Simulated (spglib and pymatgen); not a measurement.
```yaml
crystal:
  lattice:
    - [7.10260, 0.00000, 0.00000]
    - [0.00000, 7.17932, 0.00000]
    - [-7.04602, 0.00000, 10.02864]
  atoms:
    - { symbol: K, position: [0.73849, 0.45215, 0.74917] }
    - { symbol: K, position: [0.26151, 0.54785, 0.25083] }
    - { symbol: K, position: [0.26151, 0.95215, 0.75083] }
    - { symbol: K, position: [0.73849, 0.04785, 0.24917] }
    - { symbol: Sn, position: [0.00000, 0.50000, 0.50000] }
    - { symbol: Sn, position: [0.00000, 0.00000, 0.00000] }
    - { symbol: Cl, position: [0.77478, 0.72326, 0.97375] }
    - { symbol: Cl, position: [0.22522, 0.27674, 0.02625] }
    - { symbol: Cl, position: [0.22522, 0.22326, 0.52625] }
    - { symbol: Cl, position: [0.77478, 0.77674, 0.47375] }
    - { symbol: Cl, position: [0.69245, 0.20006, 0.96867] }
    - { symbol: Cl, position: [0.30755, 0.79994, 0.03133] }
    - { symbol: Cl, position: [0.30755, 0.70006, 0.53133] }
    - { symbol: Cl, position: [0.69245, 0.29994, 0.46867] }
    - { symbol: Cl, position: [0.81688, 0.00358, 0.75946] }
    - { symbol: Cl, position: [0.18312, 0.99642, 0.24054] }
    - { symbol: Cl, position: [0.18312, 0.50358, 0.74054] }
    - { symbol: Cl, position: [0.81688, 0.49642, 0.25946] }
```

**Question.** Convert this structure to an XYZ file.

**Answer.** 
```xyz
18
Lattice="7.1026 0.0000 0.0000 0.0000 7.1793 0.0000 -7.0460 0.0000 10.0286" Properties=species:S:1:pos:R:3 pbc="T T T"
K     -0.0335     3.2461     7.5132
K      0.0900     3.9332     2.5155
K     -3.4330     6.8358     7.5298
K      3.4895     0.3435     2.4988
Sn    -3.5230     3.5897     5.0143
Sn     0.0000     0.0000     0.0000
Cl    -1.3581     5.1925     9.7654
Cl     1.4147     1.9868     0.2633
Cl    -2.1083     1.6029     5.2776
Cl     2.1649     5.5765     4.7511
Cl    -1.9071     1.4363     9.7144
Cl     1.9637     5.7430     0.3142
Cl    -1.5594     5.0260     5.3285
Cl     1.6159     2.1534     4.7001
Cl     0.4508     0.0257     7.6164
Cl    -0.3942     7.1536     2.4123
Cl    -3.9172     3.6154     7.4266
Cl     3.9738     3.5640     2.6020
```

Coordinates from mp-571453 of the Materials Project (computed, not measured). By spglib and pymatgen, symprec 0.01 Å.
